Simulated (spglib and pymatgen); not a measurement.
Total pair distribution g(r) of the ideal crystal, all pairs weighted alike, broadened by a Gaussian of σ = 0.08 Å:

(r (Å), g(r)): (2.3, 0.00); (2.4, 0.01); (2.5, 0.26); (2.6, 1.66); (2.7, 3.24); (2.8, 2.63); (2.9, 2.60); (3.0, 3.86); (3.1, 3.05); (3.2, 1.02); (3.3, 0.62); (3.4, 0.93); (3.5, 0.35); (3.6, 0.03); (3.7, 0.03); (3.8, 0.18); (3.9, 0.23); (4.0, 0.19); (4.1, 0.48); (4.2, 0.74); (4.3, 0.78); (4.4, 0.79); (4.5, 1.13); (4.6, 1.55); (4.7, 0.94); (4.8, 0.60); (4.9, 1.12); (5.0, 1.57); (5.1, 1.55); (5.2, 1.55); (5.3, 1.93); (5.4, 1.58); (5.5, 1.37); (5.6, 1.30); (5.7, 0.99); (5.8, 0.73); (5.9, 0.86); (6.0, 0.65)

Q: To which candidate does the pair distribution belong?
A) GeRh, P2₁3 (No. 198), a = b = c = 4.9084 Å, α = β = γ = 90.00°
B) B4Rh5, P6₃/mmc (No. 194), a = b = 3.3232 Å, c = 20.2989 Å, α = β = 90.00°, γ = 120.00°
C) Rh4Pb5, Fmmm (No. 69), a = 5.7827 Å, b = 9.8986 Å, c = 26.7603 Å, α = β = γ = 90.00°
D) Mg3Rh, P6₃cm (No. 185), a = b = 7.8833 Å, c = 8.2071 Å, α = β = 90.00°, γ = 120.00°

A: D, Mg3Rh, P6₃cm (No. 185), a = b = 7.8833 Å, c = 8.2071 Å, α = β = 90.00°, γ = 120.00°

Other candidates: GeRh, DFT-relaxed, Materials Project mp-20866; Rh4Pb5, DFT-relaxed, Materials Project mp-569678; B4Rh5, DFT-relaxed, Materials Project mp-567926.

Structure: Materials Project mp-542429, relaxed with DFT. Worked out with spglib and pymatgen to 0.01 Å.
